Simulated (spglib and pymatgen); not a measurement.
```cif
data_Mg2O8Zn6
_chemical_formula_sum 'Mg2 Zn6 O8'
_space_group_name_H-M_alt 'Cm'
_space_group_IT_number 8
_space_group_name_Hall 'C -2y'
_cell_length_a 11.79568
_cell_length_b 3.25442
_cell_length_c 5.61555
_cell_angle_alpha 90.000
_cell_angle_beta 118.403
_cell_angle_gamma 90.000
loop_
_atom_site_label
_atom_site_type_symbol
_atom_site_symmetry_multiplicity
_atom_site_Wyckoff_symbol
_atom_site_fract_x
_atom_site_fract_y
_atom_site_fract_z
_atom_site_occupancy
Mg1 Mg 2 a 0.25130 0.00000 0.92000 1
Zn1 Zn 2 a 0.25060 0.50000 0.41570 1
Zn2 Zn 2 a 0.49930 0.00000 0.83020 1
Zn3 Zn 2 a 0.49980 0.50000 0.33510 1
O1 O 2 a 0.06140 0.00000 0.72890 1
O2 O 2 a 0.05850 0.50000 0.22510 1
O3 O 2 a 0.30870 0.50000 0.14000 1
O4 O 2 a 0.30840 0.00000 0.64290 1
```

Q: Decompose the zone-centre vibrations into irreducible representations and say which are IR or Raman active.

A: Point group m, 8 atoms in the primitive cell, 24 modes. Γ = 16A' + 8A''. Acoustic: 2A' + A''. IR active: 14A' + 7A''. Raman active: 14A' + 7A''. Silent: none. (Labels as in phonopy's character tables, standard setting.)

Q: Which tensor components does the point group allow?

A: 
| Property | Value |
|---|---|
| Point group | m |
| Centre of inversion | no |
| Chiral (Sohncke) group | no |
| Spontaneous polarisation | allowed, components x, z |
| Dielectric tensor | 4 independent; non-zero ε11, ε22, ε33, ε13 |
| Piezoelectric tensor | 10 independent; non-zero d11, d12, d13, d15, d24, d26, d31, d32, d33, d35 |
| Elastic tensor | 13 independent; non-zero C11, C12, C13, C15, C22, C23, C25, C33, C35, C44, C46, C55, C66 |

(Cartesian frame: b along y, a along x; Voigt indices.)

Coordinates from mp-1221958 of the Materials Project (computed, not measured). Worked out with spglib and pymatgen to 0.01 Å.
